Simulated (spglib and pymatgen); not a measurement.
Space group I4/m (No. 87); a = b = 14.050 Å, c = 5.816 Å, α = β = γ = 90.00°

```
atom  site  symmetry       x       y       z
----  ----  --------  ------  ------  ------
Ba      8h       m..  0.4666  0.1384  0.0000
Ba      2a     4/m..  0.0000  0.0000  0.0000
Gd      8h       m..  0.1427  0.0890  0.5000
Gd      8h       m..  0.1672  0.2474  0.0000
Zn      8h       m..  0.2524  0.0410  0.0000
O      16i         1  0.2589  0.1475  0.2460
O      16i         1  0.0469  0.1785  0.2484
O       8h       m..  0.0346  0.3735  0.0000
O       2b     4/m..  0.0000  0.0000  0.5000
```

### Question
List the spots of the zero-order Laue zone for the beam along [011].

### Answer
one of each Friedel pair, out to 0.57 1/Å (kinematic intensities, thin crystal, no double diffraction; above 0.5 % of the strongest):

```tsv
hkl	g (1/Å)	d (Å)	I (%)
0 1 -1	0.186	5.374	1.6
2 1 -1	0.234	4.268	0.6
2 -1 1	0.234	4.268	1.3
4 1 -1	0.340	2.940	100
4 -1 1	0.340	2.940	42
0 2 -2	0.372	2.687	1.7
2 2 -2	0.398	2.509	0.8
2 -2 2	0.398	2.509	0.8
600	0.427	2.342	2.5
6 -1 1	0.466	2.147	7.6
4 2 -2	0.469	2.134	13
4 -2 2	0.469	2.134	37
0 3 -3	0.558	1.791	0.7
6 2 -2	0.566	1.765	14
6 -2 2	0.566	1.765	7.7
800	0.569	1.756	13
```

Structure: Materials Project mp-16538, relaxed with DFT. Worked out with spglib and pymatgen to 0.01 Å.
